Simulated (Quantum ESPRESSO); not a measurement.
Input and output of a self-consistent single point for RuSi (P1, 8 atoms in the cell) (Quantum ESPRESSO).

Computed with revPBE, GBRV 1.5 ultrasoft (PBE) pseudopotentials (plane waves; Quantum ESPRESSO 7.5).

```
RuSi
1.0
    4.70000     0.00000     0.00000
    0.00000     4.70000     0.00000
    0.00000     0.00000     4.70000
Si Ru
4 4
Direct
  0.15856   0.33216   0.65507
  0.66083   0.15970   0.33890
  0.84771   0.84125   0.83296
  0.33804   0.66459   0.17162
  0.87362   0.62336   0.37257
  0.36440   0.87491   0.62566
  0.13196   0.12441   0.13138
  0.62487   0.37962   0.87184
```

Reference input (self-consistent single point, DFT, revPBE, plane waves, GBRV 1.5 ultrasoft (PBE) pseudopotentials): ecutwfc = 40 Ry; ecutrho = 320 Ry; occupations = smearing; smearing = fd; degauss = 0.00147 Ry; input_dft = revpbe; potentials = {Si: si_pbe_v1.uspp.F.UPF, Ru: ru_pbe_v1.2.uspp.F.UPF}; K_POINTS = automatic 3 3 3 0 0 0; conv_thr = 1e-11 Ry; mixing_beta = 0.3. This run's input differs from it in these lines:

```diff
@@ -12,4 +12,4 @@
  ntyp = 2,
- ecutwfc = 40,
- ecutrho = 320,
+ ecutwfc = 16,
+ ecutrho = 128,
  occupations = 'smearing',
```

Output, abridged:

```
     Self-consistent Calculation

     iteration #  1     ecut=    16.00 Ry     beta= 0.30

     negative rho (up, down):  2.806E-01 0.000E+00

     total energy              =    -805.46331832 Ry
     estimated scf accuracy    <      15.84202551 Ry

     iteration #  2     ecut=    16.00 Ry     beta= 0.30

     negative rho (up, down):  2.729E-01 0.000E+00

     total energy              =    -807.82398963 Ry
     estimated scf accuracy    <       1.13288926 Ry

     iteration #  3     ecut=    16.00 Ry     beta= 0.30

     negative rho (up, down):  2.634E-01 0.000E+00

     total energy              =    -807.64117832 Ry
     estimated scf accuracy    <       0.40232128 Ry

   [... 13 blocks of this kind left out ...]

     iteration # 17     ecut=    16.00 Ry     beta= 0.30

     negative rho (up, down):  2.582E-01 0.000E+00

     total energy              =    -807.68262886 Ry
     estimated scf accuracy    <          3.0E-11 Ry

     iteration # 18     ecut=    16.00 Ry     beta= 0.30

     negative rho (up, down):  2.581E-01 0.000E+00
     End of self-consistent calculation

     the Fermi energy is    19.0086 ev

!    total energy              =    -807.68262889 Ry
     estimated scf accuracy    <          7.4E-12 Ry
     smearing contrib. (-TS)   =      -0.00000069 Ry
     internal energy E=F+TS    =    -807.68262819 Ry

     convergence has been achieved in  18 iterations

     negative rho (up, down):  2.581E-01 0.000E+00

     Forces acting on atoms (cartesian axes, Ry/au):

     atom    1 type  1   force =     0.01042393    0.00653259    0.02344819
     atom    2 type  1   force =     0.00553969    0.00738429   -0.01166689
     atom    3 type  1   force =    -0.02465560   -0.00804217    0.00036098
     atom    4 type  1   force =     0.00423393   -0.01276782   -0.02076662
     atom    5 type  2   force =    -0.02057869    0.00818345    0.00504997
   [... lines left out ...]
     Total force =     0.103235     Total SCF correction =     0.000006
   [... lines left out ...]

     negative rho (up, down):  2.581E-01 0.000E+00
          total   stress  (Ry/bohr**3)                   (kbar)     P=    -5644.12
  -0.03851506  -0.00003174  -0.00000187        -5665.76       -4.67       -0.27
  -0.00003174  -0.03832237   0.00004400           -4.67    -5637.41        6.47
  -0.00000187   0.00004400  -0.03826640           -0.27        6.47    -5629.18

   JOB DONE.
```

The run converged in 18 iterations. Against the reference run the free energy rises by 14.0 eV/atom, the pressure goes from 8.23 to -564.4 GPa, the largest force goes from 1.203 to 1.688 eV/Å and the gap on the mesh goes from 0.348 to 0.365 eV.

The starting cell has typed, rounded lattice constants, without a prior relaxation at this level. Its atoms were displaced at random from the sites of space group no. 198. Forces in this geometry exceed 1 eV/Å. At the lowered cutoff the pressure carries the error of an incomplete plane-wave basis.
